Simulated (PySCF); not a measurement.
Gas-phase reaction: C2H3Cl + HCl ⇌ 2 CH2Cl

Method: PySCF energies (xtb for GFN2) plus ideal-gas RRHO corrections (1 bar). † marks an energy on the PBE0/def2-TZVP geometry and frequencies; other levels use their own. MP2 freezes the core. Open shells (unrestricted): CH2Cl (multiplicity 2); the rest are closed-shell singlets. GFN2 has no spin-polarisation term. CH2Cl: computed as isolated molecules; such fragments, hydroxides, amides, oligomers or adducts are transient or little studied in the gas. MP2 isn't extrapolated to the basis-set limit; its ΔH°(298 K) is 313.5 kJ in def2-SVP and 313.0 kJ in def2-TZVPP. The harmonic model lacks anharmonicity and excited electronic states, which grow with temperature; levels with a mode under 35 cm⁻¹ are left out.

ΔH° and ΔS° at 298 K: GFN2-xTB 350 kJ, 51 J/K; HF/def2-TZVP† 194 kJ, 43 J/K; MP2/def2-TZVPP† 313 kJ, 43 J/K; PBE0/def2-QZVP† 269 kJ, 43 J/K; PBE0/def2-TZVP 267 kJ, 43 J/K.

Q: With the heat capacities included, give log10 K (1 bar) at 800, 1200, 1800, 2000, 2500 K from GFN2-xTB, HF/def2-TZVP†, MP2/def2-TZVPP†, PBE0/def2-QZVP†, PBE0/def2-TZVP.

A: 
```csv
T (K),GFN2-xTB,HF/def2-TZVP†,MP2/def2-TZVPP†,PBE0/def2-QZVP†,PBE0/def2-TZVP
800,-20.1,-10.4,-18.1,-15.2,-15.1
1200,-12.4,-6.1,-11.3,-9.3,-9.3
1800,-7.3,-3.3,-6.7,-5.4,-5.4
2000,-6.3,-2.7,-5.8,-4.7,-4.6
2500,-4.5,-1.7,-4.2,-3.3,-3.2
```
